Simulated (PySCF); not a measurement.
Ligands exchanged one at a time, Ge Br-OCH3. Gas-phase values, no solvent. One relaxed conformer stands for each flexible species; it need not be the lowest. Strings in code marks are SMILES.

All values below come from PBE-D3(BJ)/def2-TZVP // PBE0-D3(BJ)/def2-SVP (PySCF). All candidates: neutral, multiplicity 1. 

```yaml
LUMO: -2.43 eV
HOMO–LUMO gap: 4.51 eV
HOMO: -6.94 eV
```

Task: Name which member has these values.
A. `C[O][Ge]([Br])([Br])[Br]` (C–O–Ge–Br torsion 60°)
B. `C[O][Ge]([Br])([Br])[O]C` (C–O–Ge–Br torsion -179°, Br–Ge–O–C torsion 63°)
C. `C[O][Ge]([Br])([O]C)[O]C`
D. `C[O][Ge]([O]C)([O]C)[O]C`

Result: B, `C[O][Ge]([Br])([Br])[O]C` (C–O–Ge–Br torsion -179°, Br–Ge–O–C torsion 63°). The others give `C[O][Ge]([Br])([Br])[Br]` (C–O–Ge–Br torsion 60°): -3.13 eV, 4.03 eV, -7.16 eV; `C[O][Ge]([O]C)([O]C)[O]C`: -0.83 eV, 5.62 eV, -6.45 eV; `C[O][Ge]([Br])([O]C)[O]C`: -1.61 eV, 5.16 eV, -6.77 eV
